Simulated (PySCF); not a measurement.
Calculation: PySCF with PBE-D3(BJ)/def2-TZVP // B3LYP-D3(BJ)/def2-TZVP. Gas-phase values, no solvent. One relaxed conformer stands for a flexible species; it need not be the lowest. Excitations are Tamm–Dancoff values on a coarser integration grid. The basis has no diffuse functions, so Rydberg states are missing or too high.

Reference species (SMILES): `CC1(C=C1)C` (neutral, multiplicity 1).

S1 oscillator strength: 0.004
HOMO–LUMO gap: 5.15 eV
T1 excitation (TDA): 4.21 eV

After one change: the S1 oscillator strength hardly moves; the HOMO–LUMO gap rises by 1.37 eV; the T1 excitation (TDA) rises by 1.28 eV.

Which change was made? The new species is one of these.
(A) `C#CCCC`
(B) `C=C/C=C/C` (C–C–C–C torsion 180°)
(C) `C[C@@H]1C=CC1`
(D) `CCC1=CC1` (C–C–C–C torsion 0°)

A, `C#CCCC`
